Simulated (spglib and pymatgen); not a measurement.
Space group P3m1 (No. 156); a = b = 4.126 Å, c = 6.724 Å, α = β = 90.00°, γ = 120.00°

| atom | site | symmetry | x | y | z |
|---|---|---|---|---|---|
| Tb | 1a | 3m. | 0.0000 | 0.0000 | 0.9838 |
| Zn | 1c | 3m. | 0.6667 | 0.3333 | 0.3760 |
| Cu | 1b | 3m. | 0.3333 | 0.6667 | 0.6397 |
| As | 1b | 3m. | 0.3333 | 0.6667 | 0.2524 |
| As | 1c | 3m. | 0.6667 | 0.3333 | 0.7482 |

Problem. Compute the powder pattern for Fe Kα radiation (λ = 1.93735 Å).

Solution. Simulated powder pattern, Fe Kα, λ = 1.93735 Å (kinematic, ideal powder, no thermal factors, no anomalous dispersion; the 30 strongest lines at most, above 1 %, up to 2θ = 90°):

```csv
2θ (°),d (Å),I/Imax (%),hkl
16.57,6.724,8.4,(0001)
35.76,3.155,100,(0 1 -1 1)+(1 0 -1 1)
46.61,2.448,79,(0 1 -1 2)+(1 0 -1 2)
51.21,2.241,10,(0003)
56.02,2.063,67,(1 1 -2 0)
58.84,1.972,2.4,(1 1 -2 1)
61.35,1.899,27,(1 0 -1 3)+(0 1 -1 3)
68.26,1.727,17,(2 0 -2 1)+(0 2 -2 1)
70.38,1.681,2.0,(0004)
75.76,1.578,20,(2 0 -2 2)+(0 2 -2 2)
79.12,1.521,5.3,(1 0 -1 4)+(0 1 -1 4)
79.32,1.518,18,(1 1 -2 3)
87.80,1.397,11,(0 2 -2 3)+(2 0 -2 3)
```

Coordinates from mp-1217421 of the Materials Project (computed, not measured). (spglib and pymatgen; tolerance 0.01 Å.)
